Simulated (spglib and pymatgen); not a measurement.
## NaNbS$_{6}$ in Cc

```cif
data_Na4Nb4S24
_chemical_formula_sum 'Na4 Nb4 S24'
_space_group_name_H-M_alt 'Cc'
_space_group_IT_number 9
_space_group_name_Hall 'C -2yc'
_cell_length_a 7.52745
_cell_length_b 12.80468
_cell_length_c 7.25568
_cell_angle_alpha 90.000
_cell_angle_beta 97.471
_cell_angle_gamma 90.000
loop_
_atom_site_label
_atom_site_type_symbol
_atom_site_symmetry_multiplicity
_atom_site_Wyckoff_symbol
_atom_site_fract_x
_atom_site_fract_y
_atom_site_fract_z
_atom_site_occupancy
Na1 Na 4 a 0.49689 0.16963 0.00527 1
Nb1 Nb 4 a 0.00504 0.01373 0.75813 1
S1 S 4 a 0.09983 0.13903 0.02254 1
S2 S 4 a 0.33321 0.02977 0.70502 1
S3 S 4 a 0.15797 0.10941 0.51656 1
S4 S 4 a 0.39694 0.30516 0.33269 1
S5 S 4 a 0.30610 0.64044 0.28884 1
S6 S 4 a 0.25275 0.52722 0.47358 1
```

Problem. Decompose the zone-centre vibrations into irreducible representations and say which are IR or Raman active.

Solution. Point group m, 16 atoms in the primitive cell, 48 modes. Γ = 24A' + 24A''. Acoustic: 2A' + A''. IR active: 22A' + 23A''. Raman active: 22A' + 23A''. Silent: none. (Labels as in phonopy's character tables, standard setting.)

Structure: Materials Project mp-1210002, relaxed with DFT. Worked out with spglib and pymatgen to 0.01 Å.
